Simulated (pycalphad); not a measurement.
Source of the numbers: pycalphad with the COST 507 light-alloy database (1999); pressure 1 atm. The data set is of 1999 and partly superseded. Phase fractions are per mole of atoms. Diffusion is slow at the low end, where real alloys seldom reach equilibrium.

Problem. Give the equilibrium state of Mg-0.64Cr (at.%) at 1130 K.

Solution. 
```
T = 1130.00 K, P = 101325 Pa, N = 1 mol of atoms
G = -57185 J/mol, H = 33272 J/mol, S = 80.05 J/(mol K)  (SER reference)
chemical potentials (J/mol): Mg -57269, Cr -44248
phase             fraction      x(Mg)      x(Cr)
LIQUID              0.9936     1.0000    4.8e-05
BCC_A2              0.0064      5e-05     0.9999
```

Problem. Give the equilibrium state of Mg-0.64Cr (at.%) at 450 K.

Solution. HCP_A3, fraction 0.994, with <0.01 Cr at.%; BCC_A2, fraction 0.006, with >99.99 Cr at.%.

BCC_A2 is bcc; HCP_A3 is hcp.
